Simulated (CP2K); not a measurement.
Input and output of a self-consistent single point for YN (P1, 2 atoms in the cell) (CP2K).

Computed with PBE, GPW, DZVP-MOLOPT-SR-GTH basis, GTH-PBE potentials (GTH_POTENTIALS) in CP2K.

```xyz
2
Lattice="3.4507 0.0000 0.0000 1.7253 2.9884 0.0000 1.7253 0.9961 2.8175" Properties=species:S:1:pos:R:3 pbc="T T T"
Y     -0.0376     0.0174     0.0301
N      3.4883     1.9748     1.3786
```

Reference input (self-consistent single point, DFT PBE, GPW, DZVP-MOLOPT-SR-GTH basis, GTH-PBE potentials (GTH_POTENTIALS)): CUTOFF = 500 Ry; REL_CUTOFF = 60 Ry; SMEAR/METHOD = FERMI_DIRAC; ELECTRONIC_TEMPERATURE = 580.23 K; KPOINTS/SCHEME = MONKHORST-PACK 7 7 7; XC_FUNCTIONAL = PBE; Y/BASIS_SET = DZVP-MOLOPT-SR-GTH-q11; Y/POTENTIAL = GTH-PBE-q11; N/BASIS_SET = DZVP-MOLOPT-SR-GTH-q5; N/POTENTIAL = GTH-PBE-q5; METHOD = GPW; EPS_DEFAULT = 1e-10. This run's input differs from it in these lines:

```diff
@@ -40,3 +40,4 @@
     &KPOINTS
-      SCHEME MONKHORST-PACK 7 7 7
+      SCHEME MONKHORST-PACK 8 8 8
+      GAMMA_CENTERED T
     &END KPOINTS
```

Output, abridged:

```
 SCF WAVEFUNCTION OPTIMIZATION

  Step     Update method      Time    Convergence         Total energy    Change
     1 NoMix/Diag. 0.30E+00      -     1.45352573       -48.7806802488 -4.88E+01
     2 Broy./Diag. 0.30E+00      -     0.20303982       -47.2035729564  1.58E+00
     3 Broy./Diag. 0.30E+00      -     0.22623209       -48.0782762842 -8.75E-01
     4 Broy./Diag. 0.30E+00      -     0.05285691       -48.5028072096 -4.25E-01
     5 Broy./Diag. 0.30E+00      -     0.04557092       -48.2661062974  2.37E-01
     6 Broy./Diag. 0.30E+00      -     0.00523242       -48.3845405187 -1.18E-01
   [... 6 lines left out ...]
    13 Broy./Diag. 0.30E+00      -     0.00001027       -48.3880023837 -2.94E-05
    14 Broy./Diag. 0.30E+00      -     0.00000039       -48.3880002985  2.09E-06
    15 Broy./Diag. 0.30E+00      -     0.00000028       -48.3880030661 -2.77E-06
    16 Broy./Diag. 0.30E+00      -     0.00000010       -48.3880029727  9.34E-08
  *** SCF run converged in    16 steps ***

  Overlap energy of the core charge distribution:               0.00000000000002
  Self energy of the core charge distribution:                -96.71055527056490
  Core Hamiltonian energy:                                     23.12462582232818
  Hartree energy:                                              32.89653184039521
  Exchange-correlation energy:                                 -7.69860358387369
  Electronic entropic energy:                                  -0.00000178101030
  Fermi energy:                                                 0.36863776775888

  Total energy:                                               -48.38800297272298
  Total energy (extrapolated to T->0):                        -48.38800208221783

   [... lines left out ...]

 STRESS| Analytical stress tensor [bar]
 STRESS|                        x                   y                   z
 STRESS|      x        3.40999837741E+04   3.94312693442E+03  -3.02845967029E+03
 STRESS|      y        3.94312693442E+03   3.67228924461E+04   2.65346027034E+02
 STRESS|      z       -3.02845967029E+03   2.65346027034E+02   3.54397075710E+04
 STRESS| 1/3 Trace                                             3.54208612637E+04
```

The run converged in 16 iterations. Against the reference run the free energy is nearly the same (within 1 meV/atom), the pressure hardly changes (3.56 to 3.54 GPa), the largest force goes from 0.189 to 0.202 eV/Å and the gap on the mesh goes from 0.517 to 0.448 eV.

The starting cell has typed, rounded lattice constants, without a prior relaxation at this level. Its atoms were displaced at random from the sites of space group no. 225. Values carry the incompleteness of an atom-centred basis. With a pressure of about 4 GPa the cell is away from its equilibrium volume at this level.

Cost on one core of a shared machine: roughly 2 min.
